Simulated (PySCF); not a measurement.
C4H4BrF, SMILES CC(Br)=C=CF.

Geometry: r2SCAN-D4/def2-SVP. The structure was generated by enumeration, and PubChem lists no compound with its InChIKey, so it may never have been made.

Vertical ionisation energy (IE) and electron affinity (EA) in eV. Rows of orbital energies are one-electron estimates. Where ΔSCF, EOM or ADC give a negative EA the extra electron is unbound and the value depends on the basis.

| level | IE | EA |
|---|---|---|
| −ε(HOMO), −ε(LUMO), r2SCAN/def2-TZVP (PySCF) | 6.64 | 1.85 |
| −ε(HOMO), −ε(LUMO), PBE/def2-TZVP (PySCF) | (withheld) | (withheld) |

**Question.** Fill in the missing entries. (An estimate is asked for; the answer gives what the named calculation found.)

**Answer.** 
- −ε(HOMO), −ε(LUMO), PBE/def2-TZVP (PySCF), IE: 6.40
- −ε(HOMO), −ε(LUMO), PBE/def2-TZVP (PySCF), EA: 2.00
